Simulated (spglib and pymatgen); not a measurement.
Nb2NiO6: a form to analyse

This cell was written in a non-standard basis with a shifted origin.

```yaml
crystal:
  lattice:
    - [14.10715, -5.71490, 5.04494]
    - [14.10715, 5.71490, 0.00000]
    - [0.00000, -5.71490, 5.04494]
  atoms:
    - { symbol: Nb, position: [0.23176, 0.06979, 0.85259] }
    - { symbol: Nb, position: [0.69316, 0.92435, 0.87835] }
    - { symbol: Nb, position: [0.36436, 0.93719, 0.21999] }
    - { symbol: Nb, position: [0.68032, 0.43719, 0.90403] }
    - { symbol: Nb, position: [0.54772, 0.56979, 0.53663] }
    - { symbol: Nb, position: [0.24460, 0.55695, 0.82691] }
    - { symbol: Nb, position: [0.37720, 0.42435, 0.19431] }
    - { symbol: Nb, position: [0.56056, 0.05695, 0.51095] }
    - { symbol: Ni, position: [0.05997, 0.39956, 0.51796] }
    - { symbol: Ni, position: [0.05997, 0.89956, 0.51796] }
    - { symbol: Ni, position: [0.86495, 0.59458, 0.21298] }
    - { symbol: Ni, position: [0.86495, 0.09458, 0.21298] }
    - { symbol: O, position: [0.51201, 0.19146, 0.38919] }
    - { symbol: O, position: [0.08111, 0.97122, 0.33039] }
    - { symbol: O, position: [0.84102, 0.19581, 0.07282] }
    - { symbol: O, position: [0.35824, 0.52399, 0.88378] }
    - { symbol: O, position: [0.23850, 0.29833, 0.50352] }
    - { symbol: O, position: [0.84381, 0.02292, 0.40055] }
    - { symbol: O, position: [0.41208, 0.97015, 0.00176] }
    - { symbol: O, position: [0.56265, 0.30408, 0.18171] }
    - { symbol: O, position: [0.36227, 0.69006, 0.54923] }
    - { symbol: O, position: [0.15855, 0.04492, 0.09611] }
    - { symbol: O, position: [0.68642, 0.69581, 0.22742] }
    - { symbol: O, position: [0.76637, 0.94922, 0.63483] }
    - { symbol: O, position: [0.67067, 0.54492, 0.58399] }
    - { symbol: O, position: [0.56668, 0.47015, 0.84716] }
    - { symbol: O, position: [0.51284, 0.02399, 0.72918] }
    - { symbol: O, position: [0.89551, 0.47122, 0.51599] }
    - { symbol: O, position: [0.90079, 0.30268, 0.85387] }
    - { symbol: O, position: [0.17667, 0.19006, 0.73483] }
    - { symbol: O, position: [0.74825, 0.80408, 0.99611] }
    - { symbol: O, position: [0.25425, 0.44922, 0.14695] }
    - { symbol: O, position: [0.41291, 0.80268, 0.34175] }
    - { symbol: O, position: [0.02413, 0.69146, 0.87707] }
    - { symbol: O, position: [0.08390, 0.79833, 0.65812] }
    - { symbol: O, position: [0.02941, 0.52292, 0.21495] }
```

### Question
Find the space group, the conventional cell and the occupied Wyckoff positions.

### Answer
Orthorhombic, point group mmm, Pearson symbol oP36; the primitive cell holds 36 atoms. Sites, in one of the equivalent choices of origin:

Space group Pbcn (No. 60); a = 14.107 Å, b = 5.715 Å, c = 5.045 Å, α = 90.00°, β = 90.00°, γ = 90.00°

```csv
atom,site,symmetry,x,y,z
Nb,8d,1,0.3420,0.3163,0.2564
Ni,4c,.2.,0.0000,0.3475,0.2500
O,8d,1,0.2439,0.1211,0.4267
O,8d,1,0.4227,0.1128,0.0859
O,8d,1,0.0928,0.1094,0.0836
```

Structure: Materials Project mp-22198, relaxed with DFT. By spglib and pymatgen, symprec 0.01 Å.
